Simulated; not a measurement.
Worked example: self-consistent single point of a sheet of MgS (4 atoms in the cell) in the unnamed code.

Method of the run: PBEsol, default PAW files made with PBE (plane waves; the unnamed code).

```
CELL_PARAMETERS angstrom
      4.10678     0.00000     0.00000
      0.00000     4.10678     0.00000
      0.00000     0.00000    16.45082
ATOMIC_POSITIONS crystal
  Mg 0.50382 0.00202 0.57330
  Mg 0.00110 0.49429 0.42726
  S  0.00006 0.00135 0.49845
  S  0.49501 0.50234 0.50099
```

Reference input (self-consistent single point, DFT, PBEsol, plane waves, default PAW files made with PBE): basis.ecutwfc = 420 eV; kpoints.mp_grid.grid = 6 6 1; hamiltonian.xc = pbesol; hamiltonian.pseudopotentials = {kind: paw} (the program's default PAW files); scf.occupations.method = fermi_dirac; scf.occupations.width = 0.05 eV. This run's input differs from it in these lines:

Input for the unnamed code:
```diff
@@ -14,3 +14,3 @@
 kpoints:
-  mp_grid: { grid: [6, 6, 1] }
+  mp_grid: { grid: [5, 5, 1] }
 hamiltonian:
@@ -19,3 +19,3 @@
 scf:
-  occupations: { method: fermi_dirac, width: 0.05 }
+  occupations: { method: fermi_dirac, width: 0.1 }
 output:
```

Output, abridged:

```
SCF iter   1: F=—  HF=-5594.554617 eV  |F-HF|=—  |Δ(HF+E_count)|=         —  Δρ=4.57e-3  dr2=3.01e-1  ethr=1.77e-3  ⟨swp⟩=7.1  Hψ=1358  notcnv=0
all-band conjugate gradients solve this SCF's bands
preconditioner: auto → LDOS
SCF iter   2: F=—  HF=-5594.508015 eV  |F-HF|=—  |Δ(HF+E_count)|=   4.66e-2  Δρ=1.48e-3  dr2=1.34e-2  ethr=9.39e-4  ⟨swp⟩=2.2  Hψ=410  notcnv=0
   [... lines left out ...]
SCF iter   5: F=—  HF=-5594.508845 eV  |F-HF|=—  |Δ(HF+E_count)|=   3.31e-5  Δρ=5.35e-5  dr2=1.02e-4  ethr=8.90e-7  ⟨swp⟩=2.0  Hψ=337  notcnv=0
SCF iter   6: F=—  HF=-5594.508835 eV  |F-HF|=—  |Δ(HF+E_count)|=   9.61e-6  Δρ=1.56e-5  dr2=1.08e-6  ethr=3.18e-7  ⟨swp⟩=1.8  Hψ=296  notcnv=0
SCF iter   7: F=—  HF=-5594.508900 eV  |F-HF|=—  |Δ(HF+E_count)|=   6.51e-5  Δρ=5.34e-6  dr2=1.37e-7  ethr=3.13e-10  ⟨swp⟩=9.4  Hψ=1440  notcnv=0
SCF iter   8: F=-5594.508900 eV  HF=-5594.508900 eV  |F-HF|=4.77e-8  |Δ(HF+E_count)|=   1.39e-7  Δρ=1.81e-6  dr2=1.57e-8  ethr=3.13e-10  ⟨swp⟩=7.2  Hψ=1131  notcnv=0
SCF 1 converged in 8 iterations: F = -5594.508900 eV  dr2 = 1.57e-8
Free energy (F): -5594.508900 eV
Internal energy: -5594.447637 eV  (E = F + TS)
E sigma→0 (E₀):  -5594.478269 eV
Entropy (-TS):   -0.061263 eV (-15.316 meV/atom)
Fermi energy:    -0.067838 eV
--- Forces (eV/Å), atoms counted from 1 ---
  atom   1  Mg    -0.08594724     0.01500265     0.04663933
  atom   2  Mg    -0.19672668     0.23386353    -0.13296633
  atom   3  S      0.02510860    -0.24640656     0.06172096
  atom   4  S      0.25756358    -0.00245737     0.02460009
--- Stress (GPa, compression-positive) ---
        5.735298       0.006414       0.078146
        0.006414       6.187808      -0.147545
        0.078146      -0.147545       0.122027
  P = ⅓ Tr σ = 4.0150 GPa (40.150 kbar)
  The stress holds the Pulay correction. Without it, at fixed plane waves, as pw.x and ABINIT print it: P = 4.0130 GPa
```

The run converged in 8 iterations. Against the reference run the free energy goes down by 15.1 meV/atom and the largest force moves little (0.328 to 0.333 eV/Å).

The starting cell was generated: these elements placed on a structure prototype, without a prior relaxation; it need not be a known phase or ordering of this composition. Its atoms were displaced at random.
